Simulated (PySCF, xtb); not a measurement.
CH7FN2Si2, SMILES N[Si@H]1NC[Si@H]1F. One conformer was computed; it need not be the lowest.

Harmonic wavenumbers (cm⁻¹) from GFN2-xTB in xtb at its own minimum, in rising order: 77, 102, 141, 189, 209, 219, 389, 428, 438, 451, 517, 585, 651, 688, 703, 745, 791, 797, 810, 934, 1065, 1135, 1163, 1323, 1498, 1516, 2195, 2276, 2889, 2925, 3466, 3475, 3514.

Q: What does PBE-D3(BJ)/def2-SVP (PySCF) give at its own minimum? (An estimate is asked for; the answer gives what the named calculation found.)

A: 64, 88, 172, 223, 268, 310, 358, 397, 430, 473, 607, 676, 684, 710, 764, 781, 798, 851, 874, 924, 1038, 1109, 1133, 1284, 1427, 1483, 2115, 2138, 2919, 2962, 3482, 3495, 3598. Paired by order, the mean absolute difference is 43 cm⁻¹ and the zero-point energies are 54.8 and 55.2 kcal/mol.
